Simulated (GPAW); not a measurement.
# Core-hole calculation of the N K edge in wurtzite (AlN)₁₋ₓ(InN)ₓ at x = 0.25, part 3 of 3

Aim: the N K edge in wurtzite (AlN)₁₋ₓ(InN)ₓ at x = 0.25, one member of a composition series.

GPAW 26.7.0; X-ray absorption from dipole matrix elements to empty bands, plane-wave PAW LDA.

So far. Step 5 (Spectrum with XCH, N atom 2): Main maxima below 24 eV (height): 2.2 eV (1.12), 3.9 eV (1.62), 6.2 eV (1.97), 8.0 eV (1.87) and 22.5 eV (1.14). A K edge sees empty p states on the absorber. Step 5 (Spectrum with XCH, N atom 2): The total-energy difference is 402.44 eV. One term is added: -7.76 eV, since the hole is spin-paired here and a spin-polarised one costs that much less in the free atom (computed apart). The photon energy is then 394.69 eV.

### Step 7. Spectrum with XCH, Al atom 1

The holes are 5.2 Å apart. The excited electron is kept in the cell, where it fills the lowest empty states and screens the hole. After the field has converged, empty bands are computed with the density fixed and the dipole matrix elements are summed.

The absorber has 2 N at 1.89 Å, 1 N at 1.91 Å and 1 N at 1.94 Å (tetrahedral).

Input file xas.py:

```python
import numpy as np
from ase import Atoms
from ase.parallel import parprint, paropen
from gpaw import GPAW, PW, FermiDirac, Mixer, MixerDif, setup_paths
from gpaw.test import gen
setup_paths.insert(0, '.')
gen('Al', name='fch1s', xcname='LDA', corehole=(1, 0, 1), write_xml=True)
from gpaw.mpi import world
world.barrier()

atoms = Atoms('AlNAlNAlNInNAlNAlNInNAlN',
    cell=[[6.4405, 0, 0],
     [0, 5.577637, 0],
     [0, 0, 5.16225]],
    scaled_positions=[[0.0003323, 0.0038996, 0.9996229],
     [0.0203885, 0.3194661, 0.1332675],
     [0.9987877, 0.3291905, 0.4999235],
     [0.9788535, 0.0134749, 0.6328192],
     [0.2497317, 0.4883559, 0.9988524],
     [0.2498406, 0.825228, 0.0801241],
     [0.2495491, 0.8305843, 0.5024217],
     [0.2495306, 0.46578, 0.6310457],
     [0.499163, 0.003952, 0.999657],
     [0.4791331, 0.319519, 0.1331265],
     [0.5000943, 0.3291729, 0.4997871],
     [0.5200794, 0.0135158, 0.6327906],
     [0.7497601, 0.5025589, 0.002924],
     [0.7496845, 0.8672661, 0.1314316],
     [0.7494786, 0.8445473, 0.4990942],
     [0.749384, 0.5077539, 0.5811353]],
    pbc=True)
atoms.calc = calc = GPAW(legacy_gpaw=True, mode=PW(500, force_complex_dtype=True), xc='LDA', setups={0: 'fch1s'},
    kpts={'size': (3, 3, 3), 'gamma': True}, occupations=FermiDirac(0.04),
    charge=-1, mixer=Mixer(0.1, 5, 50), maxiter=150,
    convergence={'density': 0.0001, 'eigenstates': 1e-6}, txt='scf.txt')
energy = atoms.get_potential_energy() + calc.get_reference_energy()
ef = calc.get_fermi_level()
out = dict(energy=energy, fermi=ef, forces=atoms.get_forces().tolist())
parprint(f'all-electron energy {energy:.4f} eV, Fermi level {ef:.4f} eV')
ev = np.array([[calc.get_eigenvalues(k, s) for k in range(len(calc.get_ibz_k_points()))] for s in range(calc.get_number_of_spins())])
out['homo'], out['lumo'], out['counts'] = ev[ev < ef].max(), ev[ev > ef].min(), sorted(set((ev < ef).sum((0, 2)).tolist()))
out['filled'] = (ev[:, 0] < ef).sum(1).tolist()

from ase.units import Ha
from gpaw.xas import dipole_matrix_elements
nb = int(calc.get_number_of_electrons() / 2) + 97
top, nb = nb, nb + 8 + nb // 12
nscf = calc.fixed_density(kpts={'size': (4, 4, 4), 'gamma': True}, nbands=nb,
    convergence={'bands': top, 'eigenstates': 5e-3}, maxiter=60, txt='nscf.txt')
cell = atoms.cell.array
ops = [cell.T @ U.T @ np.linalg.inv(cell.T) for U in nscf.wfs.kd.symmetry.op_scc]
filled = [42]  # bands filled in the ground state, by spin
E = np.arange(-6, 30, 0.1)
fwhm = np.interp(E, [4, 25], [0.9, 3.5])
Y, X, zero, highest = 0, 0, 1e9, 1e9
for spin in range(nscf.get_number_of_spins()):
    wfs = nscf.wfs
    mine = wfs.bd.get_slice()  # this rank's bands
    A = dipole_matrix_elements(wfs.setups[0])
    eps = np.zeros((wfs.kd.nibzkpts, nb))
    d = np.zeros((3, A.shape[1], wfs.kd.nibzkpts, nb), complex)
    for kpt in wfs.kpt_u:
        if kpt.s == spin and 0 in kpt.P_ani:
            eps[kpt.k, mine] = kpt.eps_n * Ha
            d[:, :, kpt.k, mine] = (kpt.weight * wfs.nspins / 2) ** 0.5 * np.inner(A, kpt.P_ani[0])
    world.sum(eps)
    world.sum(d)
    T = np.einsum('amkn,bmkn->abkn', d, d.conj()).real
    T = sum(np.einsum('ai,ijkn,bj->abkn', R, T, R) for R in ops) / len(ops)
    empty = np.ones_like(eps, bool) & (np.arange(nb) >= filled[spin])
    zero, highest = min(zero, eps[empty].min()), min(highest, eps[:, top - 1].min())
    lines = [(eps, T, empty)] if spin == 0 else lines + [(eps, T, empty)]
for eps, T, empty in lines:
    f = np.einsum('aakn->akn', T).reshape(3, -1)
    x = eps.ravel() - zero
    w = np.interp(x, E, fwhm) / 2.35482
    g = np.exp(-0.5 * ((E[:, None] - x) / w) ** 2) / (w * (2 * np.pi) ** 0.5)
    Y = Y + (f * empty.ravel()) @ g.T
    X = X + (f * ~empty.ravel()) @ g.T
out.update(E=E.round(2).tolist(), xas=Y.tolist(), xes=X.tolist(), zero=zero, valid=highest - zero, nk=len(eps), nb=nb)
for i in range(0, len(E), 10):
    parprint(f'{E[i]:7.2f}', *(f'{v:10.3e}' for v in Y[:, i]))
import json
with paropen('out.json', 'w') as f:
    json.dump(out, f)
```

Command:

```sh
> OMP_NUM_THREADS=1 mpirun -n 4 gpaw python xas.py
```

Numbers of over 12 decimals in the logs are rounded to 6 here.

The log of the run:

```text
Input parameters:
  charge: -1
  convergence: {density: 0.0001,
                eigenstates: 1e-06}
  kpts: {gamma: True,
         size: (3, 3, 3)}
  maxiter: 150
  mixer: {backend: pulay,
          beta: 0.1,
          method: separate,
          nmaxold: 5,
          weight: 50}
  mode: {ecut: 500.0,
         force_complex_dtype: True,
         name: pw}
  occupations: {fixmagmom: False,
[...]
*p    :     0.562239
*d    :     0.000000
--------------------------------

Diagonalizing with gridspacing h=0.050

state   all-electron     PAW
-------------------------------
3s:      -0.683483    -0.683641
3p:      -0.437761    -0.437937
*d:                   -0.137096
*f:                   -0.021062
-------------------------------
all-electron energy -369458.9569 eV, Fermi level 10.1839 eV
[...]
28.00  5.291e-06  4.632e-06  5.146e-06
  29.00  5.306e-06  4.489e-06  4.508e-06
[key lines of the parts left out:]
Converged after 14 iterations.
Dipole moment: (0.263472, -3.073047, -7.639439) |e|*Ang
Free energy:   -125.903495
Fermi level: 10.18390
```

It took 2.4 min on 4 MPI ranks of Arm Neoverse V1, shared host; peak memory 0.49 GiB; 9.5 min of CPU time.

The Al K spectrum, Al atom 1, excited-electron core hole (neutral cell) (energy from the bottom of the conduction band, which holds the excited electron; intensity scaled to a mean of 1 over the first 20 eV):

| E (eV) | isotropic | ε ∥ x | ε ∥ y | ε ∥ z |
| --- | --- | --- | --- | --- |
| -2.0 | 0.00 | 0.00 | 0.00 | 0.00 |
| -1.5 | 0.00 | 0.00 | 0.00 | 0.00 |
| -1.0 | 0.00 | 0.00 | 0.00 | 0.00 |
| -0.5 | 0.00 | 0.00 | 0.00 | 0.00 |
| 0.0 | 0.00 | 0.00 | 0.00 | 0.00 |
| 0.5 | 0.01 | 0.01 | 0.01 | 0.01 |
| 1.0 | 0.07 | 0.05 | 0.08 | 0.08 |
| 1.5 | 0.34 | 0.29 | 0.38 | 0.36 |
| 2.0 | 0.82 | 0.70 | 0.89 | 0.87 |
| 2.5 | 1.16 | 0.93 | 1.33 | 1.23 |
| 3.0 | 1.27 | 1.22 | 1.40 | 1.20 |
| 3.5 | 1.13 | 1.30 | 1.07 | 1.03 |
| 4.0 | 0.96 | 0.97 | 0.80 | 1.11 |
| 4.5 | 0.95 | 0.65 | 0.84 | 1.36 |
| 5.0 | 1.21 | 0.81 | 1.23 | 1.59 |
| 5.5 | 1.40 | 1.06 | 1.51 | 1.64 |
| 6.0 | 1.43 | 1.25 | 1.48 | 1.58 |
| 6.5 | 1.56 | 1.71 | 1.61 | 1.36 |
| 7.0 | 1.85 | 2.37 | 1.99 | 1.19 |
| 7.5 | 1.98 | 2.70 | 2.16 | 1.07 |
| 8.0 | 1.75 | 2.36 | 1.88 | 1.00 |
| 8.5 | 1.39 | 1.74 | 1.44 | 1.00 |
| 9.0 | 1.14 | 1.28 | 1.09 | 1.04 |
| 9.5 | 1.01 | 1.02 | 0.88 | 1.14 |
| 10.0 | 0.99 | 0.89 | 0.77 | 1.30 |
| 10.5 | 0.98 | 0.82 | 0.70 | 1.40 |
| 11.0 | 0.91 | 0.76 | 0.64 | 1.33 |
| 11.5 | 0.81 | 0.68 | 0.60 | 1.15 |
| 12.0 | 0.70 | 0.60 | 0.58 | 0.93 |
| 12.5 | 0.62 | 0.54 | 0.57 | 0.74 |
| 13.0 | 0.57 | 0.50 | 0.58 | 0.62 |
| 13.5 | 0.56 | 0.49 | 0.61 | 0.58 |
| 14.0 | 0.59 | 0.52 | 0.64 | 0.61 |
| 14.5 | 0.64 | 0.60 | 0.67 | 0.66 |
| 15.0 | 0.72 | 0.71 | 0.72 | 0.74 |
| 15.5 | 0.83 | 0.86 | 0.81 | 0.83 |
| 16.0 | 0.97 | 1.04 | 0.93 | 0.94 |
| 16.5 | 1.11 | 1.21 | 1.07 | 1.06 |
| 17.0 | 1.23 | 1.32 | 1.20 | 1.16 |
| 17.5 | 1.28 | 1.35 | 1.29 | 1.20 |
| 18.0 | 1.26 | 1.31 | 1.32 | 1.16 |
| 18.5 | 1.19 | 1.20 | 1.29 | 1.07 |
| 19.0 | 1.08 | 1.07 | 1.20 | 0.96 |
| 19.5 | 0.96 | 0.94 | 1.08 | 0.87 |
| 20.0 | 0.86 | 0.81 | 0.97 | 0.79 |
| 20.5 | 0.76 | 0.70 | 0.86 | 0.73 |
| 21.0 | 0.69 | 0.61 | 0.76 | 0.68 |
| 21.5 | 0.62 | 0.54 | 0.69 | 0.63 |
| 22.0 | 0.58 | 0.50 | 0.63 | 0.60 |
| 22.5 | 0.55 | 0.47 | 0.59 | 0.58 |
| 23.0 | 0.54 | 0.47 | 0.57 | 0.57 |
| 23.5 | 0.54 | 0.48 | 0.55 | 0.58 |
| 24.0 | 0.55 | 0.49 | 0.55 | 0.60 |
| 24.5 | 0.56 | 0.51 | 0.55 | 0.62 |
| 25.0 | 0.58 | 0.54 | 0.56 | 0.65 |
| 25.5 | 0.60 | 0.56 | 0.57 | 0.67 |

Main maxima below 24 eV (height): 2.9 eV (1.27), 7.4 eV (1.98) and 17.6 eV (1.28). 

The total-energy difference is 1565.73 eV. One term is added: -13.88 eV, since the hole is spin-paired here and a spin-polarised one costs that much less in the free atom (computed apart). The photon energy is then 1551.85 eV. The tabulated edge of the element is 1559 eV. The functional leaves an error in such absolute values: in the free atom LDA prices this hole 7.2 eV below PBE (computed apart), and PBE is itself good to a few eV.

### Step 8. Summary of results

```yaml
absorber_and_edge: N K, atom 2 of the ground-state input (counted from 1)
surroundings: 1 Al at 1.88 Å, 2 Al at 1.89 Å and 1 In at 2.13 Å (distorted tetrahedral)
highest_intensity_below_16_ev: 6.2 eV above the zero, height 1.97
photon_energy_of_the_zero_with_the_added_terms: 394.7 eV (raw 402.4 eV; LDA puts this hole about 4 eV below PBE, itself good to a few eV)
```

The N K edge of atom 2, with 1 Al at 1.88 Å, 2 Al at 1.89 Å and 1 In at 2.13 Å (distorted tetrahedral), has its highest intensity of the first 16 eV at 6.2 eV above the zero, near 401 eV in photon energy (LDA puts this hole about 4 eV below PBE, itself good to a few eV), 2.0 times the mean level of the first 20 eV (Gaussian full width 0.9 eV up to 4 eV, rising linearly to 3.5 eV at 25 eV). At the N K edge of atom 2 polarisation matters most near 1.9 eV, where the curves differ by 0.9 on this scale. The holes are only 5.2 Å apart, so the shape is probably not converged with cell size; no larger cell was run here. The mesh is coarse (0.30 Å⁻¹ between points), so small maxima may be mesh ripples.

[Banner, clock and machine lines of the logs are left out without a mark of their own.]

[Logs are printed without paths, hosts, clocks, repeated set-up lines and the standing remarks that a program may print on its own settings, such as how far it seeks lower states.]

[Hosts, paths, dates, database ids (printed as entryN), source tags and the programs' standing remarks are cut or masked in the printed files.]

[Lists of maxima count a maximum above −3 eV only where it reaches 4 % of the highest in the window and stands out from its surroundings by 2 % of it (1.5 % where it reaches 55 %); shoulders and weaker maxima are passed over, and of the rest the first, up to two pre-edge ones and the few strongest are named.]
